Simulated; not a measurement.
**Habitual settings against a tight run: LaF₃ (P1, 8 atoms in the cell)**

Self-consistent single point.

```xyz
8
Lattice="4.1987 0.0000 0.0000 0.0000 5.3325 0.0000 0.0000 0.0000 4.6639" Properties=species:S:1:pos:R:3 pbc="T T T"
La     2.0840    -0.0048     3.3800
La    -0.0594     2.6601     1.3526
F     -0.0073     1.3488     3.9263
F     -0.0145     3.9792     3.8028
F      2.1289     1.3794     0.7592
F      2.1914     4.0657     0.8005
F     -0.0399    -0.0613     1.8065
F      2.1141     2.6304     2.8278
```

Computed with LDA (PW92), PAW files made with PBE (plane waves).

Base settings: basis.ecutwfc = 420 eV; kpoints.mp_grid.grid = 5 4 5; hamiltonian.xc = lda; hamiltonian.pseudopotentials = {kind: paw} (the program's default PAW files); scf.occupations.method = gaussian; scf.occupations.width = 0.05 eV.

Tight run (finer mesh or higher cutoff; not a proven limit): basis.ecutwfc: 420 eV → 590 eV; kpoints.mp_grid.grid: 5 4 5 → 7 6 7; scf.convergence.dr2_threshold: default (1e-07 eV) → 1e-09 eV. It gave top of the valence band (on the code's own zero) 6.61 eV; gap on the k-point mesh 5.22 eV; pressure -10.36 GPa; largest force (vector length) 0.560 eV/Å.

Quick runs, as changes from the base:
- A: the base itself
- B: basis.ecutwfc: 420 eV → 210 eV; kpoints.mp_grid.grid: 5 4 5 → 4 4 4; scf.occupations.method: gaussian → cold; scf.occupations.width: 0.05 eV → 0.272 eV; scf.convergence.dr2_threshold: default (1e-07 eV) → 0.0001 eV
- C: kpoints.mp_grid.grid: 5 4 5 → 4 4 4; kpoints.mp_grid.shift: default → 0.5 0.5 0.5
- D: basis.ecutwfc: 420 eV → 335 eV; kpoints.mp_grid.grid: 5 4 5 → 2 2 2; scf.occupations.width: 0.05 eV → 0.5 eV; kpoints.mp_grid.shift: default → 0.5 0.5 0.5
- E: kpoints.mp_grid.grid: 5 4 5 → 2 2 2; hamiltonian.xc: lda → b3lyp [B3LYP]
- F: kpoints.mp_grid.grid: 5 4 5 → 2 2 2; hamiltonian.xc: lda → hse06 [HSE06]

Dashes: energy of E, F, another energy zero; count of E, F, another kind of functional, whose work the count does not hold.

Gaps are read on each run's own mesh, which may miss the band edges.

† marks runs with another functional, U, potentials or spin treatment: their distance from the tight run is not a convergence error alone.

The count of work is k-points × plane waves × bands × iterations; it is no time. 

Pressures in the table are the program's without its Pulay estimate, at a fixed set of plane waves; the tight run's value above holds the estimate.

The starting cell comes from a database of computed structures (which also holds hypothetical and non-ambient phases and stackings), without a prior relaxation at this level. Its atoms were displaced at random from the sites of space group no. 59. In the base run, with a pressure of about -10 GPa the cell is away from its equilibrium volume at this level.

| run | energy less tight (meV/atom) | pressure less tight (GPa) | largest miss in a force vector (eV/Å) | gap on the mesh less tight (eV) | count of work / tight |
|---|---|---|---|---|---|
| A | 3.7 | -0.60 | 0.001 | 0.000 | 0.17 |
| B | 5137.8 | -226.71 | 0.745 | 0.873 | 0.032 |
| C | 3.7 | -0.60 | 0.001 | 0.109 | 0.11 |
| D | 115.8 | -11.71 | 0.021 | 0.318 | 0.010 |
| E† | – | 11.07 | 0.194 | 3.405 | – |
| F† | – | 7.62 | 0.119 | 3.348 | – |

Among the runs at the tight run's level, the energy misses run from 3.7 to 5137.8 meV/atom.

Left out of this page: 2 runs of the series outside the window shown, repeating another row's setting, or not comparable.

Keys are those of the program.
